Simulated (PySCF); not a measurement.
Gas-phase reaction: SnF₄ ⇌ SnF₂ + F₂

Energies from PySCF, thermal terms from the rigid-rotor harmonic-oscillator model, ideal gas at 1 bar. † marks an energy on the PBE0/def2-TZVP geometry and frequencies. MP2 freezes the core. All species are closed-shell singlets. B3LYP is the form with VWN-RPA correlation. Sn: scalar-relativistic def2 core potential, no spin-orbit coupling. MP2 isn't extrapolated to the basis-set limit.

PBE/def2-TZVP† gives ΔH°(298 K) = 492 kJ.

What do B3LYP/def2-TZVP†, LDA/def2-TZVP†, MP2/def2-TZVPP† give?

B3LYP/def2-TZVP†: 505 kJ; LDA/def2-TZVP†: 526 kJ; MP2/def2-TZVPP†: 570 kJ. For scale, ΔH°(298 K) is 492 kJ at this level, 538 kJ at ωB97M-V/def2-TZVP†, and runs from 178 to 596 kJ over the 18 levels computed.
